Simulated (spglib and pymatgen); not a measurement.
NdCoGe2: one structure

```xyz
8
Lattice="2.1251 -8.2777 0.0000 2.1251 8.2777 0.0000 0.0000 0.0000 4.1919" Properties=species:S:1:pos:R:3 pbc="T T T"
Nd     2.1251    -6.4773     3.1439
Nd     2.1251     6.4773     1.0480
Co     2.1251    -3.0323     3.1439
Co     2.1251     3.0323     1.0480
Ge     2.1251    -0.7597     3.1439
Ge     2.1251     0.7597     1.0480
Ge     2.1251     4.1350     3.1439
Ge     2.1251    -4.1350     1.0480
```

Task: Find the space group, the conventional cell and the occupied Wyckoff positions.

Result: Orthorhombic, point group mmm, Pearson symbol oS16; the primitive cell holds 8 atoms. Sites, in one of the equivalent choices of origin:

Space group Cmcm (No. 63); a = 4.2501 Å, b = 16.5554 Å, c = 4.1919 Å, α = β = γ = 90.00°

```csv
atom,site,symmetry,x,y,z
Nd,4c,m2m,0.0000,0.1088,0.2500
Co,4c,m2m,0.0000,0.3168,0.2500
Ge,4c,m2m,0.0000,0.4541,0.2500
Ge,4c,m2m,0.0000,0.2502,0.7500
```

Structure: Materials Project mp-1080572, relaxed with DFT. Worked out with spglib and pymatgen to 0.01 Å.
